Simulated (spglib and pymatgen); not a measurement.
An unreduced description of a crystal follows.

```cif
data_Te12Y8
_chemical_formula_sum 'Te12 Y8'
_space_group_name_H-M_alt 'P 1'
_space_group_IT_number 1
_cell_length_a 16.92394
_cell_length_b 8.75768
_cell_length_c 7.56870
_cell_angle_alpha 54.652
_cell_angle_beta 53.351
_cell_angle_gamma 58.837
loop_
_space_group_symop_operation_xyz
  'x, y, z'
loop_
_atom_site_label
_atom_site_type_symbol
_atom_site_fract_x
_atom_site_fract_y
_atom_site_fract_z
_atom_site_occupancy
Te1 Te 0.71996 0.13767 0.62457 1
Te2 Te 0.55488 0.22313 0.28805 1
Te3 Te 0.55488 0.72431 0.28805 1
Te4 Te 0.21996 0.89309 0.62457 1
Te5 Te 0.38980 0.80435 0.95153 1
Te6 Te 0.05488 0.47431 0.28805 1
Te7 Te 0.05488 0.97313 0.28805 1
Te8 Te 0.88980 0.55977 0.95153 1
Te9 Te 0.38980 0.30817 0.95473 1
Te10 Te 0.21996 0.38927 0.62137 1
Te11 Te 0.88980 0.05275 0.95473 1
Te12 Te 0.71996 0.64469 0.62137 1
Y1 Y 0.38866 0.05683 0.45427 1
Y2 Y 0.55668 0.47282 0.78625 1
Y3 Y 0.88866 0.80683 0.45427 1
Y4 Y 0.05308 0.22462 0.78985 1
Y5 Y 0.22110 0.64061 0.12183 1
Y6 Y 0.05668 0.72282 0.78625 1
Y7 Y 0.55308 0.97462 0.78985 1
Y8 Y 0.72110 0.89061 0.12183 1
```

**Question.** What is the symmetry of this crystal? Give space group, standard cell and sites.

**Answer.** Orthorhombic, point group mmm, Pearson symbol oF80; the primitive cell holds 20 atoms. Sites, in one of the equivalent choices of origin:

Space group Fddd, origin choice 1 (No. 70); a = 8.758 Å, b = 12.347 Å, c = 26.200 Å, α = β = γ = 90.00°

```tsv
atom	site	symmetry	x	y	z
Y	16g	..2	0.0000	0.0000	0.0831
Y	16g	..2	0.0000	0.0000	0.2509
Te	16e	2..	0.2494	0.0000	0.0000
Te	32h	1	0.0027	0.2492	0.0825
```

Coordinates from mp-1189791 of the Materials Project (computed, not measured). Analysis: spglib and pymatgen, 0.01 Å.
